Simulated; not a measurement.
Species: C₆H₁₁, charge 0, multiplicity 2. It need not be the lowest isomer of its formula. SMILES: [CH2]C1CCCC1
Structure (B3LYP-D3(BJ)/def2-TZVP minimum search):
```xyz
17

C      2.0264    -0.8890     0.3675
C      0.6091    -0.4768     0.4579
C     -0.2711    -0.9119    -0.7403
C     -1.5480    -0.0702    -0.5972
C     -1.1096     1.2380     0.1155
C      0.3805     1.0500     0.4622
H      2.6616    -0.4691    -0.4031
H      2.4443    -1.6567     1.0028
H      0.1632    -0.8968     1.3663
H      0.2541    -0.6625    -1.6668
H     -0.4601    -1.9857    -0.7510
H     -2.0205     0.1201    -1.5614
H     -2.2792    -0.6042     0.0125
H     -1.2626     2.1157    -0.5132
H     -1.6986     1.3946     1.0203
H      1.0124     1.4966    -0.3108
H      0.6613     1.5078     1.4110
```
Charge 0, spin multiplicity 2.

Property: atomisation energy (electronic, to ground-state atoms), in kcal/mol. Valence correlation only, unless marked. Open shells are spin-unrestricted. No spin-orbit coupling. Non-relativistic. The coupled-cluster limit lacks core correlation, which all-electron functionals hold. CBS(X,Y): correlation extrapolated as X^-3; Hartree-Fock from the larger set. [CCSD(T)-MP2]/basis is that difference in the basis named.

```tsv
level	program	atomisation energy (kcal/mol)	minus last row
HF/cc-pVQZ	unnamed code	1255.8	-394.1
BLYP/def2-TZVPD	unnamed code	1621.1	-28.8
r2SCAN-D4/def2-TZVPD	unnamed code + dftd4	1657.9	8.0
B97M-V/def2-TZVPD	unnamed code	1651.3	1.4
PBE0/STO-3G	unnamed code	2000.4	350.5
PBE0/6-31G*	unnamed code	1669.2	19.3
PBE0-D3(BJ)/def2-TZVPD	unnamed code + dftd3	1669.9	20.0
PBE0/def2-TZVP	unnamed code	1662.0	12.1
BHLYP-D4/def2-TZVPD	unnamed code + dftd4	1616.0	-33.9
HSE06-D4/def2-TZVPD	unnamed code + dftd4	1670.3	20.4
CAM-B3LYP-D4/def2-TZVPD	unnamed code + dftd4	1658.1	8.2
CCSD(T)/6-31G*	unnamed code	1520.6	-129.3
CCSD(T)/cc-pVTZ	unnamed code	1614.7	-35.2
CCSD(T)/cc-pwCVTZ	unnamed code	1615.5	-34.4
RI-MP2/CBS(cc-pVTZ,cc-pVQZ)+[CCSD(T)-MP2]/cc-pVTZ	unnamed code	1649.9	0.0
```
